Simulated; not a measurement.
**Effort and miss along a sweep of kpoints.mp_grid.grid: GaN (Pm-3m, 2 atoms in the cell)**

```
GaN
1.0
    2.52378     0.00000     0.00000
    0.00000     2.52378     0.00000
    0.00000     0.00000     2.52378
Ga N
1 1
Direct
  0.00000   0.00000   0.00000
  0.50000   0.50000   0.50000
```

Level of theory: PBE (plane waves, PAW).

Base settings: basis.ecutwfc = 420 eV; kpoints.mp_grid.grid = 9 9 9; kpoints.mp_grid.shift = 0.5 0.5 0.5; hamiltonian.xc = pbe; hamiltonian.pseudopotentials = {kind: paw} (the program's default PAW files); scf.occupations.method = methfessel_paxton; scf.occupations.width = 0.2 eV.

Misses are taken against the tightest run, 32 32 32, which need not be fully converged itself. The energy is the free energy per atom.

The count of work is k-points × plane waves × bands × iterations; it is no time, and leaves out set-up, grids and terms that scale otherwise. 

The starting cell was generated: these elements placed on a structure prototype, without a prior relaxation; it need not be a known phase or ordering of this composition. In the base run, with a pressure of about 66 GPa the cell is away from its equilibrium volume at this level. The program's pressure includes its estimate of the finite-basis (Pulay) stress. The run gives no clean gap (levels at the Fermi energy touch, overlap or are partly filled at this smearing), which alone does not show that the compound is a metal.

The runs (kpoints.mp_grid.grid): 1 1 1 | 2 2 2 | 3 3 3 | 4 4 4 | 5 5 5 | 6 6 6 | 7 7 7 | 9 9 9 | 10 10 10 | 12 12 12 | 14 14 14 | 17 17 17 | 20 20 20 | 25 25 25 | 32 32 32.

**Question.** Which is the coarsest setting among those run that, with all tighter ones, holds the energy within 5 meV/atom of the reference, and what does it save?

**Answer.** 12 12 12, off by 0.95 meV/atom; it needs 0.069 of the reference's count of work.

**Question.** What does the step from 10 10 10 to 14 14 14 buy?

**Answer.** It takes the miss in the energy from 9.6 to 0.66 meV/atom, for 2.9 times the count of work.

| kpoints.mp_grid.grid | energy less reference (meV/atom) | pressure less reference (GPa) | count of work / reference |
|---|---|---|---|
| 1 1 1 | 6784.87 | 76.26 | 0.0014 |
| 2 2 2 | -1455.55 | -23.58 | 0.0012 |
| 3 3 3 | -126.67 | 6.90 | 0.0065 |
| 4 4 4 | 39.70 | -3.58 | 0.0049 |
| 5 5 5 | -13.37 | -0.41 | 0.010 |
| 6 6 6 | 20.35 | 0.78 | 0.010 |
| 7 7 7 | 20.06 | 0.77 | 0.020 |
| 9 9 9 | 7.33 | 0.24 | 0.036 |
| 10 10 10 | 9.59 | 0.20 | 0.036 |
| 12 12 12 | -0.95 | 0.19 | 0.069 |
| 14 14 14 | -0.66 | 0.00 | 0.10 |
| 17 17 17 | -0.80 | -0.16 | 0.17 |
| 20 20 20 | -0.53 | -0.02 | 0.22 |
| 25 25 25 | 0.22 | -0.03 | 0.46 |
| 32 32 32 | 0.00 | 0.00 | 1.0 |

Keys are those of the program.
